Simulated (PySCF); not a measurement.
Mo(NH)(F)2(Cl)2 (Cl2F2HMoN), SMILES [Mo]([Cl])([F])(=[NH])([F])[Cl], multiplicity 1. Geometry: PBE-D3(BJ)/def2-SVP. The spin state was assumed, not searched. The structure was generated by enumeration; whether it is a known compound was not checked. The def2 effective core potentials stand for the cores of Mo; spin–orbit coupling is left out.

Give the equilibrium geometry at PBE-D3(BJ)/def2-SVP (PySCF confirms it by a frequency run) as Cartesian coordinates in Å, and its point group. (Estimate from the structure and the level; the computed values follow.)

point group C2v.
```xyz
7

Mo     0.0000     0.0000     0.1256
N      0.0000     0.0000     1.8216
H      0.0000     0.0000     2.8478
F      1.8192     0.0000    -0.2998
F     -1.8192     0.0000    -0.2998
Cl     0.0000     2.2410    -0.4552
Cl     0.0000    -2.2410    -0.4552
```
